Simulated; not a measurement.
A self-consistent single point of Cs2MnF6 (P1, 9 atoms in the cell) with the unnamed code

Computed with PBEsol+U, default PAW files made with PBE (plane waves; the unnamed code).

This input was run:

Input for the unnamed code:
```yaml
# Cs2MnF6
crystal:
  lattice:
    - [0.00000000, 4.45415000, 4.45415000]
    - [4.45415000, 0.00000000, 4.45415000]
    - [4.45415000, 4.45415000, 0.00000000]
  atoms:
    - { symbol: Cs, position_ang: [2.24716322, 2.22153404, 2.21488845] }
    - { symbol: Cs, position_ang: [6.67872622, 6.67833426, 6.69243164] }
    - { symbol: Mn, position_ang: [0.03925888, 0.01141599, 0.02810123], spin: 4.0 }
    - { symbol: F, position_ang: [4.44356694, 7.10171012, 4.47811778] }
    - { symbol: F, position_ang: [4.43745585, 1.81631774, 4.42220929] }
    - { symbol: F, position_ang: [1.83499399, 4.43480563, 4.44210152] }
    - { symbol: F, position_ang: [7.07573352, 4.46559271, 4.43761620] }
    - { symbol: F, position_ang: [4.43868965, 4.46474197, 7.11043135] }
    - { symbol: F, position_ang: [4.43761620, 4.43875200, 1.80731145] }
basis:
  ecutwfc: 30.9 Ry
kpoints:
  mp_grid: { grid: [3, 3, 3] }
hamiltonian:
  xc: pbesol
  pseudopotentials: { kind: paw }
  hubbard: { sites: [{ species: Mn, l: d, u_eff: 3.9 }] }
magnetization:
  spin_polarized: true
scf:
  occupations: { method: gaussian, width: 0.0015 Ry }
output:
  forces: true
  eigenvalues: true
  stress: true
```

The program printed (abridged):

```
WARN dft: RAYON_NUM_THREADS=1 ignored (pool sized by the plan → 1); use --threads N
Cs: projections on atomic orbitals take those of the free atom [Kr 4d10] 5s2 5p6 6s1, of charge +0.00 (hamiltonian.pseudopotentials.projection_atoms) …
Mn: projections on atomic orbitals take those of the free atom [Ne] 3s2 3p6 3d5 4s2, of charge +0.00 (hamiltonian.pseudopotentials.projection_atoms) …
F: projections on atomic orbitals take those of the free atom [He] 2s2 2p5, of charge +0.00 (hamiltonian.pseudopotentials.projection_atoms) …
Pseudopotentials: kind: paw
Pseudopotential: Cs, paw, valence charge 9
Pseudopotential: Mn, paw, valence charge 15
Pseudopotential: F, paw, valence charge 7
Crystal: 9 atoms, lattice volume = 176.736 Å³
Basis set: ecut = 420.4159175005146 eV, 3479 PW (Γ), exchange–correlation on 90×90×90 points (8 copies of the dense FFT grid, shifted against one another)
Bands: 49, of which v1, the nominal top of the filled ones, is band 38 counted from 1 (37 counted from 0)
Symmetry: 1 space group operations
Space group: P1 (ITA 1), of the structure as read, at distance tolerance 5.6e-5 Å
Magnetic group: BNS 1.1 (UNI 1), of the structure as read, at distance tolerance 5.6e-5 Å
k-points: 14 of 27 (time reversal used)
PAW frozen core: Cs, regenerated for the run's functional, and the local potential with it
PAW frozen core: Mn, regenerated for the run's functional, and the local potential with it
PAW frozen core: F, regenerated for the run's functional, and the local potential with it
Initial density: superposition of atomic densities (chi_scale 0.1, normalization cell, long waves kept (reshape's long-wave potential 0.00 eV rms))
Starting moments: Σ|m| = 4 μB on 1 of 9 sites
Initial wavefunctions: pseudopotential atomic-orbital guess
Eigensolver: davidson
Functional: x = pbesol(κ = 0.804, μ = 0.12345679012345678), c = pbesol(β = 0.046)
SCF iter   1: F=—  HF=-19861.049587 eV  |F-HF|=—  |Δ(HF+E_count)|=         —  Δρ=1.61e-1 (↑9.98e-2 ↓1.61e-1)  dr2=1.11e2  dr2_m=2.74e0  M=2.990 μB ∫|m|=3.536 μB  β_m=0.30  ethr=3.10e-3  ⟨swp⟩=7.6  Hψ=5864  notcnv=0  defer=2
all-band conjugate gradients solve this SCF's bands
preconditioner: auto → Kerker (q_TF=auto, 2.365 Å⁻¹)
spin=Collinear: Kerker preconditioning applied to the charge; magnetization (m = ρ↑ − ρ↓) channel mixes plain (no charge-response kernel on spin).
SCF iter   2: F=—  HF=-19849.133096 eV  |F-HF|=—  |Δ(HF+E_count)|=    1.19e1  Δρ=4.54e-2 (↑4.54e-2 ↓2.67e-2)  dr2=7.17e0  dr2_m=4.06e-1  M=3.000 μB ∫|m|=3.600 μB  β_m=0.30  ethr=3.10e-3  ⟨swp⟩=4.0  Hψ=3666  notcnv=0  defer=129
preconditioner: auto → Resta (q_TF=auto, 2.365 Å⁻¹)
   [... lines left out ...]
SCF iter  13: F=—  HF=-19848.246490 eV  |F-HF|=—  |Δ(HF+E_count)|=   6.92e-7  Δρ=4.05e-5 (↑3.99e-5 ↓4.05e-5)  dr2=4.08e-6  dr2_m=9.48e-7  M=3.000 μB ∫|m|=3.370 μB  β_m=0.75  ethr=5.75e-8  ⟨swp⟩=2.0  Hψ=2042  notcnv=0  defer=161
SCF iter  14: F=—  HF=-19848.246496 eV  |F-HF|=—  |Δ(HF+E_count)|=   5.43e-6  Δρ=1.26e-5 (↑1.26e-5 ↓1.23e-5)  dr2=7.04e-7  dr2_m=3.48e-8  M=3.000 μB ∫|m|=3.370 μB  β_m=0.71  ethr=5.44e-9  ⟨swp⟩=2.0  Hψ=2121  notcnv=0  defer=161
SCF iter  15: F=—  HF=-19848.246496 eV  |F-HF|=—  |Δ(HF+E_count)|=   1.89e-7  Δρ=7.43e-6 (↑7.43e-6 ↓6.35e-6)  dr2=2.58e-7  dr2_m=4.32e-9  M=3.000 μB ∫|m|=3.370 μB  β_m=0.63  ethr=9.39e-10  ⟨swp⟩=2.0  Hψ=2126  notcnv=0  defer=161
SCF iter  16: F=-19848.246496 eV  HF=-19848.246496 eV  |F-HF|=2.45e-9  |Δ(HF+E_count)|=   1.75e-8  Δρ=3.34e-6 (↑3.34e-6 ↓2.10e-6)  dr2=5.94e-8  dr2_m=1.27e-9  M=3.000 μB ∫|m|=3.370 μB  ethr=1.33e-10  ⟨swp⟩=12.6  Hψ=6878  notcnv=0
SCF 1 converged in 16 iterations: F = -19848.246496 eV  dr2 = 5.94e-8
SCF converged after 16 iterations
Magnetization: 3.0000 μB (39.0000 up, 36.0000 down)
Absolute magnetization: 3.3913 μB (∫|ρ↑−ρ↓|, with the PAW one-centre terms)
Spin contamination: 0.0529 ħ² per cell (⟨S²⟩ above its minimum at these occupations)
Per-site moments (μB) at R_I (Å): [(0.00201730823528108, 1.291712705382993), (0.002037683702196799, 1.3017749708068291), (2.488235938684885, 0.7343682737082851), (0.002847309374229521, 0.750211136884534), (0.008012701216793948, 0.7452912860156976), [...]
Free energy (F): -19848.246496 eV
Harris-Foulkes:  -19848.246496 eV  (|F-HF|=2.45e-9)
Internal energy: -19848.246496 eV  (E = F + TS)
E sigma→0 (E₀):  -19848.246496 eV
Fermi energy:    3.030061 eV
--- Per-component energies (eV) ---
  E_band       = -774.489650
  E_kinetic    = 1818.293195
  E_local      = -9204.968107  (includes V_loc(G=0)·N_el)
  E_nonlocal   = 740.621865
  E_hartree    = 3801.061889
  E_xc         = -930.611090
  E_vxc        = -1006.410794  (∫ρ·V_xc dr)
  E_hubbard    = 2.477143  (on-site DFT+U / exact-exchange correction)
  E_vhub       = -4.487353  (the Hubbard potential's part of the band-sum identity)
  E_paw        = -12390.289488  (= ΣΔE_a)
  E_vpaw       = -719.664024  (= ΣTr[D̂ρ^β])
  E_aug_tail   = 0.012270  (compensation charges beyond the density's cutoff)
  E_ewald      = -3685.556799
  E_core_change = 0.712626  (= ΣΔE_core)
  E_smearing   = -0.000000  (= −TS)
  E_closure    = -0.000000  (closes the sum)
  Σ components = -19848.246496   (vs F -19848.246496, Δ=0.00e0)
--- Forces (eV/Å), atoms counted from 1 ---
  atom   1  Cs    -0.02121502     0.01093153     0.02991629
  atom   2  Cs     0.02911110     0.00770203    -0.00634602
  atom   3  Mn    -1.52948980    -0.34009928    -1.14695907
  atom   4  F      0.12107243    -0.08988856    -0.01294643
  atom   5  F      0.20541838     0.24044567     0.21505347
  atom   6  F      0.30988165     0.09129791     0.12137900
  atom   7  F      0.54897169    -0.00149905     0.15180050
  atom   8  F      0.18270355    -0.06760000    -0.02938257
   [... lines left out ...]
       -0.402272       0.152305      -0.101661
        0.152305       0.515952       0.276138
       -0.101661       0.276138       1.070357
  P = ⅓ Tr σ = 0.3947 GPa (3.947 kbar)
  The stress holds the Pulay correction. Without it, at fixed plane waves, as pw.x and ABINIT print it: P = -0.0429 GPa
--- Band table (eV; the first three rows and the last of 28) ---
  k-point 0 ↑: bands = ["-79.1359", "-47.9385", "-47.9311", "-47.9250", "-19.3886", "-18.8932", "-18.7860", "-18.6058", "-18.5123", "-18.2697", "-15.8843", "-15.8656", "-4.0799", "-4.0569", "-4.0188", "-2.9414", "-2.9273", "-2.9242", "-2.6266", [...]
  k-point 1 ↑: bands = ["-79.1359", "-47.9385", "-47.9311", "-47.9250", "-19.3616", "-18.9030", "-18.7872", "-18.6102", "-18.5154", "-18.2749", "-15.8925", "-15.8849", "-3.9092", "-3.8543", "-3.6466", "-3.0054", "-2.9940", "-2.8172", "-2.6778", [...]
  k-point 2 ↑: bands = ["-79.1359", "-47.9385", "-47.9311", "-47.9250", "-19.3624", "-18.8937", "-18.7974", "-18.6062", "-18.5201", "-18.2724", "-15.8934", "-15.8840", "-3.9107", "-3.8603", "-3.6471", "-3.0057", "-2.9918", "-2.8138", "-2.6727", [...]
  k-point 13 ↓: bands = ["-75.8141", "-44.7215", "-44.6964", "-44.6795", "-19.3031", "-18.8411", "-18.7371", "-18.5861", "-18.4848", "-18.2782", "-15.8964", "-15.8930", "-3.1395", "-3.0835", "-2.9602", "-2.9222", "-2.7284", "-2.6150", "-2.0257", [...]
Occupation matrices written to occupation_matrices
```

The run converged in 16 iterations.

The starting cell comes from a database of computed structures (which also holds hypothetical and non-ambient phases and stackings), without a prior relaxation at this level. Its atoms were displaced at random from the sites of space group no. 225. With one magnetic atom in the cell only a parallel order is possible. With U or open f shells several self-consistent states can exist. Forces in this geometry exceed 1 eV/Å. The unnamed code's pressure includes its estimate of the finite-basis (Pulay) stress.

These are the values that this program gave, and no reference: magnets with a U can end in a higher state.

Cost on one core of a shared machine: roughly 50 s.
